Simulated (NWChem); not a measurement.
```csv
,SMILES,formula,geometry optimised at
A,F[SiH](F)N,SiNH3F2,PBE0/def2-SVP
B,C[O][SnH]([F])[F],CH4F2OSn,PBE0/def2-SVP
C,C=C(F)[SiH2]F,C2H4F2Si,PBE-D3(BJ)/def2-SVP
D,FC1=CO[Si@H]1Cl,C2H2ClFOSi,PBE-D3(BJ)/def2-SVP
```

Rank by dipole moment, lowest first, as NWChem gives it at MPW1K/def2-SVP; def2 core potentials past Kr. Flexible species stand in one conformer each, which need not be the lowest.

C (0.15 D), D (1.06 D), B (2.12 D), A (2.93 D)
